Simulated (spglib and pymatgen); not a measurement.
```
Rb2LiInCl6
1.0
    0.00000     5.15861     5.15861
    5.15861     0.00000     5.15861
    5.15861     5.15861     0.00000
Rb Li In Cl
2 1 1 6
Direct
  0.75000   0.75000   0.75000
  0.25000   0.25000   0.25000
  0.50000   0.50000   0.50000
  0.00000   0.00000   0.00000
  0.75298   0.24702   0.24702
  0.24702   0.75298   0.75298
  0.24702   0.75298   0.24702
  0.75298   0.24702   0.75298
  0.24702   0.24702   0.75298
  0.75298   0.75298   0.24702
```

Task: Give the reciprocal lattice vectors (with 2π) and the volume of the Brillouin zone.

Result: rows in 1/Å:
```
-0.6090   0.6090   0.6090
 0.6090  -0.6090   0.6090
 0.6090   0.6090  -0.6090
```

Zone volume 0.9035 Å⁻³.

Task: Reduce the Γ-centred 6×6×6 Monkhorst–Pack mesh by symmetry and time reversal: how many points are left?

Result: 16 of 216.

Task: Give a standard band path and its points in this reciprocal basis.

Result: One answer among several that fit: the path of Hinuma et al. (seekpath, lattice type cF2): Γ–X, X–U, K–Γ, Γ–L, L–W, W–X.

```tsv
point	k1	k2	k3
Γ	0.0000	0.0000	0.0000
X	0.5000	0.0000	0.5000
U	0.6250	0.2500	0.6250
K	0.3750	0.3750	0.7500
L	0.5000	0.5000	0.5000
W	0.5000	0.2500	0.7500
```

Coordinates from mp-989583 of the Materials Project (computed, not measured). Worked out with spglib and pymatgen to 0.01 Å.
